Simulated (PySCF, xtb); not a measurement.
Bonds broken one at a time in the series Al Cl-H. Isolated molecules, 0 K electronic values unless said otherwise. Strings in code marks are SMILES.

Quantity: homolytic bond dissociation enthalpy at 298 K (no spin–orbit term), in eV. Thermal and zero-point terms are GFN2-xTB rigid-rotor harmonic values (xtb).

Level 1: B3LYP/3-21G // TPSSh-D3(BJ)/def2-TZVP (PySCF)
Level 2: B3LYP/6-31G* // TPSSh-D3(BJ)/def2-TZVP (PySCF)
Level 3: B3LYP/LANL2DZ // TPSSh-D3(BJ)/def2-TZVP (PySCF)
Level 4: HF/STO-3G // TPSSh-D3(BJ)/def2-TZVP (PySCF)

| species | level 1 | level 2 | level 3 | level 4 |
|---|---|---|---|---|
| Cl–Al bond of `[Cl][AlH][Cl]`, giving `[AlH][Cl]` and `[Cl]` | ? | ? | 3.97 | 5.16 |
| Cl–Al bond of `[Cl][Al]([Cl])[Cl]`, giving `[Cl]` and `[Cl][Al][Cl]` | 4.08 | 4.62 | 3.70 | 4.66 |
| Al–Cl bond of `[AlH2][Cl]`, giving `[AlH2]` and `[Cl]` | 4.44 | ? | 4.18 | 5.79 |

**Question.** Some entries are withheld; supply them.

**Answer.** 
- Cl–Al bond of `[Cl][AlH][Cl]`, giving `[AlH][Cl]` and `[Cl]`, level 1: 4.27
- Cl–Al bond of `[Cl][AlH][Cl]`, giving `[AlH][Cl]` and `[Cl]`, level 2: 4.76
- Al–Cl bond of `[AlH2][Cl]`, giving `[AlH2]` and `[Cl]`, level 2: 4.87
